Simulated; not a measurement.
Reaction: SiH2I2 (diiodosilane, SMILES [SiH2](I)I) → SiHI2 (SMILES I[SiH]I, doublet) + H (doublet) (the H-Si bond breaks)
Each species at its own B3LYP-D3(BJ)/def2-TZVP minimum.

Total energies in hartree. UHF or UKS for unpaired electrons; spin-orbit terms are left out. Cores are frozen in correlated methods (noble-gas shells, and filled d and f shells in the p block). Past Kr the def2 sets carry scalar-relativistic core potentials. For partners of very few electrons the exact lower level stands in for a higher one. Spin-orbit terms, left out, reach several kcal/mol for Br and I, and more for heavier atoms.

```tsv
species	HF/def2-TZVPP	CCSD(T)/def2-TZVPP	HF/def2-QZVPP	CCSD(T)/def2-QZVPP	CCSD(T)/def2-SVP	CCSDT(Q)/def2-SVP
1: SiH2I2 (SMILES I[SiH2]I)	-883.51038	-883.96716	-883.52185	-884.02934	-883.71768	-883.71914
2: SiHI2 (SMILES I[SiH]I, doublet)	-882.89416	-883.32309	-882.90530	-883.38367	-883.07970	-883.08143
3: H (doublet)	-0.49981	-0.49981	-0.49998	-0.49998	-0.49928	-0.49928
```

**Question.** Work out the bond dissociation energy (electronic) in kcal/mol: take Hartree-Fock from def2-QZVPP, extrapolate the CCSD(T) correlation energy as X^-3 (X = 3, 4), and add CCSDT(Q) - CCSD(T) in def2-SVP. 1 hartree = 627.51 kcal/mol.

**Answer.** 
Species 1: correlation (64·(-0.50749) - 27·(-0.45678))/37 = -0.54449; step -0.00146; E1 = -883.52185 + (-0.54449) + (-0.00146) = -884.06780
Species 2: correlation (64·(-0.47837) - 27·(-0.42893))/37 = -0.51445; step -0.00173; E2 = -882.90530 + (-0.51445) + (-0.00173) = -883.42148
Species 3: correlation (64·(0.00000) - 27·(0.00000))/37 = 0.00000; step +0.00000; E3 = -0.49998 + (0.00000) + (+0.00000) = -0.49998
-1·E1 +1·E2 +1·E3 = 0.14634 hartree = 91.8 kcal/mol.
